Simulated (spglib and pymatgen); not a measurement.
## BaZn2Si2O7 in Cmcm

Space group Cmcm (No. 63); a = 13.0847 Å, b = 7.9984 Å, c = 6.7117 Å, α = β = γ = 90.00°

| atom | site | symmetry | x | y | z |
|---|---|---|---|---|---|
| Ba | 4c | m2m | 0.0000 | 0.2288 | 0.2500 |
| Zn | 8e | 2.. | 0.2758 | 0.0000 | 0.0000 |
| Si | 8g | ..m | 0.3813 | 0.2945 | 0.2500 |
| O | 8g | ..m | 0.1932 | 0.0368 | 0.7500 |
| O | 16h | 1 | 0.3691 | 0.1895 | 0.0445 |
| O | 4c | m2m | 0.0000 | 0.1195 | 0.7500 |

### Question
Decompose the zone-centre vibrations into irreducible representations and say which are IR or Raman active.

### Answer
Point group mmm, 24 atoms in the primitive cell, 72 modes. Γ = 10Ag + 11B1g + 7B2g + 8B3g + 6Au + 9B1u + 11B2u + 10B3u. Acoustic: B1u + B2u + B3u. IR active: 8B1u + 10B2u + 9B3u. Raman active: 10Ag + 11B1g + 7B2g + 8B3g. Silent: 6Au. (Labels as in phonopy's character tables, standard setting.)

Structure: Materials Project mp-560441, relaxed with DFT. By spglib and pymatgen, symprec 0.01 Å.
